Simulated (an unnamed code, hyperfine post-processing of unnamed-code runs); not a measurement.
# Li2Cr3P4O14: working out a paramagnetic 31P shift

A spin-polarised calculation (DFT, PBEsol+U, plane-wave PAW, default files (PAW set soft_2), collinear spin, scalar-relativistic; the unnamed code) with all Cr moments parallel (S = 2 each) puts a spin density ρ↑ − ρ↓ of 0.3007 e/Å³, counted along the moments, at one P nucleus (3 Cr through links of 131 to 139° (3)). Take g = 2, spin-only moments and Θ = 0 K (a pure Curie law); γ/2π of 31P is 17.2515 MHz/T.

**Task.** Find the contact field, the hyperfine constant and the contact shift at 340 K and 290 K, supposing that the crystal is a paramagnet with these local moments at both.

1. A spin density ρ_s carries a moment density μB ρ_s, and the contact field is B_c = (2μ₀/3) μB ρ_s. For 1 e/Å³ that is 7.769 T, so B_c = 2.336 T.

2. With H = A S·I summed over the ions, A = γB_c/(2πS) = 17.2515 × 2.336 / 2 = 20.1 MHz.

3. In a field B0 the paramagnet reaches only a fraction of saturation, M/M_sat = g μB (S + 1) B0 / [3 k_B (T − Θ)]. At 340 K this is 3.9513e-03 per tesla, or 1.86 % at 4.7 T.

4. The shift is that fraction of B_c over B0, so B0 drops out: δ = 2.336 × 3.9513e-03 × 10⁶ = 9230 ppm at 340 K.

5. At 290 K it scales by (340 − Θ)/(290 − Θ) = 1.172, to 10800 ppm.

6. The sign says that the spin at the nucleus is parallel to the Cr moments, as where half-filled orbitals delocalise onto the site. Over this level and the 2 others of the session's ladder with the same moment and an open gap (any hybrids aside), the field runs from 2.18 to 3.36 T. Orbital and pseudocontact parts are not included.

Measured cost of this study's runs, whether or not they are used above (unnamed code, Li2Cr3P4O14, 23 atoms, cutoff 420 eV), all on 4 threads of Intel Xeon Platinum 8488C (Sapphire Rapids), shared host:

| run | level | k-mesh | runs | wall time |
| --- | --- | --- | --- | --- |
| relaxation of atoms and fields at the nuclei | PBEsol+U, spin-polarised | 4×4×3 | 1 | 1.9 min |
| SCF and fields at the nuclei | PBEsol+U, spin-polarised | 4×4×4 | 4 | 33 to 63 s each |
| SCF and fields at the nuclei | PBEsol, spin-polarised | 4×4×4 | 1 | 42 s |

[Hosts, paths, dates, database ids (printed as entryN), source tags and the programs' standing remarks are cut or masked in the printed files.]
